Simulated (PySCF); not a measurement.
Gas-phase reaction: SiH₂ + 2 Cl ⇌ SiHCl₂ + H

Computed with PySCF and rigid-rotor harmonic-oscillator thermochemistry at 1 bar. † marks an energy on the PBE0/def2-TZVP geometry and frequencies; other levels use their own. MP2 and CCSD(T) freeze the core. 6-31G* has spherical d functions here. Open shells (unrestricted): Cl (multiplicity 2, electronic degeneracy 6), SiHCl₂ (multiplicity 2), H (multiplicity 2); the rest are closed-shell singlets. Spin-orbit splitting is ignored; it lowers the true energy and changes the entropy of Cl. SiHCl₂: computed as isolated molecules; such fragments, hydroxides, amides, oligomers or adducts are transient or little studied in the gas. MP2 isn't extrapolated to the basis-set limit; its ΔH°(298 K) is -429.3 kJ in def2-SVP and -484.2 kJ in def2-TZVPP. CCSD(T) isn't extrapolated to the basis-set limit; its ΔH°(298 K) is -371.8 kJ in def2-SVP and -416.7 kJ in def2-TZVPP. The harmonic model lacks anharmonicity and excited electronic states, which grow with temperature; levels with a mode under 35 cm⁻¹ are left out.

| level | ΔE electronic, kJ | ΔH°(298 K), kJ | ΔS°(298 K), J/K | ΔG°(600 K), kJ |
|---|---|---|---|---|
| CCSD(T)/def2-TZVPP† | -412 | -417 | -133 | -338 |
| HF/6-31G* | -321 | -325 | -134 | -246 |
| MP2/def2-TZVPP† | -480 | -484 | -133 | -405 |
| LDA/def2-TZVP† | -548 | -552 | -133 | -473 |
| ωB97X-V/def2-TZVP† | -448 | -453 | -133 | -374 |
ΔH° is lowest at LDA/def2-TZVP† and highest at HF/6-31G*. No reference value is set beside these.
